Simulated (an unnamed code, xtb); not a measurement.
One start, two levels: Al(Me)3(NH3), reference geometry (rough xTB geometry).

```xyz
17

Al    -0.0346    -0.0273     0.3226
C     -2.0082     0.3352     0.4151
H     -2.5027     0.5267    -0.5428
H     -2.2292     1.2061     1.0402
H     -2.5562    -0.4962     0.8689
C      1.2247     1.4473     0.8447
H      0.7016     2.3576     1.1571
H      1.9335     1.7595     0.0694
H      1.8398     1.1549     1.7019
C      0.5966    -1.9220     0.5298
H     -0.1302    -2.5280     1.0808
H      1.5258    -1.9843     1.1058
H      0.7878    -2.4646    -0.4014
N      0.1872     0.1376    -1.7869
H      1.1664     0.0843    -2.0488
H     -0.1871     1.0259    -2.1050
H     -0.3148    -0.6127    -2.2513
```
Charge 0, spin multiplicity 1.

With GFN2-xTB as run in xtb 6.7.1 the first stationary point (minimum) lies 5.28 kJ/mol below the start; the intended bonds are there, in a shape that is four-coordinate with largest angles of 118° and 118°; point group C3v.

What does B3LYP (VWN5)/def2-TZVP, restricted in the unnamed code give from the same start?

The same connectivity: the first stationary point (minimum) lies 11.71 kJ/mol below the start; the intended bonds are there, in a shape that is four-coordinate with largest angles of 117° and 117°; point group C3v.
Bonds (Å): Al1–C2 1.989, Al1–C6 1.989, Al1–C10 1.989, Al1–N14 2.103, C2–H3 1.096, C2–H4 1.096, C2–H5 1.096, C6–H7 1.096, C6–H8 1.096, C6–H9 1.096, C10–H11 1.096, C10–H12 1.096, C10–H13 1.096, N14–H15 1.016 (the first ones only); angles (°): C2–Al1–C6 117.0, C2–Al1–C10 117.0, C2–Al1–N14 100.0, C6–Al1–C10 117.0, C6–Al1–N14 100.0, C10–Al1–N14 100.0, Al1–C2–H3 113.2, Al1–C2–H4 110.8, Al1–C2–H5 113.2, H3–C2–H4 106.0, H3–C2–H5 107.1, H4–C2–H5 106.0, Al1–C6–H7 113.2, Al1–C6–H8 113.2 (the first ones only).  Bonds are judged by distance (1.2 times the sum of covalent radii, 1.32 for bridging hydrogen, 1.5 where pieces are held stiffly; atoms across a flat four-ring of two O, N, S or halogen bridges, and doubly bridged s-block atoms, are not joined).
